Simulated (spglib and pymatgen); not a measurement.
# Sr5As3H: a form to analyse

Space group P6₃/mcm (No. 193); a = 8.970 Å, b = 8.970 Å, c = 7.124 Å, α = 90.00°, β = 90.00°, γ = 120.00°

```
atom  site  symmetry       x       y       z
----  ----  --------  ------  ------  ------
Sr      6g       m2m  0.2491  0.2491  0.7500
Sr      4d       3.2  0.3333  0.6667  0.0000
H       2b      -3.m  0.0000  0.0000  0.0000
As      6g       m2m  0.3914  0.3914  0.2500
```

Question: List the strongest reflections for neutron radiation (λ = 1.5401 Å).

Answer: Simulated powder pattern, neutron, λ = 1.5401 Å (kinematic, ideal powder, no thermal factors, coherent scattering alone; the 30 strongest lines at most, above 1 %, up to 2θ = 90°):

```csv
2θ (°),I/Imax (%),hkl
11.38,21,(1 0 -1 0)
24.97,26,(0002)
27.52,29,(1 0 -1 2)
30.41,41,(2 1 -3 0)
32.05,72,(1 1 -2 2)
32.96,100,(2 1 -3 1)
34.11,16,(2 0 -2 2)
34.60,41,(3 0 -3 0)
43.85,19,(3 1 -4 1)
47.88,22,(2 2 -4 2)
49.30,49,(2 1 -3 3)
51.23,20,(0004)
52.90,20,(3 2 -5 1)
53.69,30,(4 0 -4 2)
57.78,16,(3 2 -5 2)
60.75,24,(2 1 -3 4)
63.27,23,(4 2 -6 0)
63.30,29,(3 0 -3 4)
63.51,14,(3 3 -6 1)
64.76,13,(4 2 -6 1)
65.40,14,(3 2 -5 3)
65.47,44,(5 0 -5 2)
68.45,17,(5 1 -6 1)
73.84,27,(2 1 -3 5)
77.87,13,(5 2 -7 1)
79.60,14,(5 1 -6 3)
81.09,18,(6 1 -7 0)
84.27,16,(1 1 -2 6)
85.65,32,(4 2 -6 4)
89.03,18,(5 1 -6 4)
```

Structure: Materials Project mp-24338, relaxed with DFT. Analysis: spglib and pymatgen, 0.01 Å.
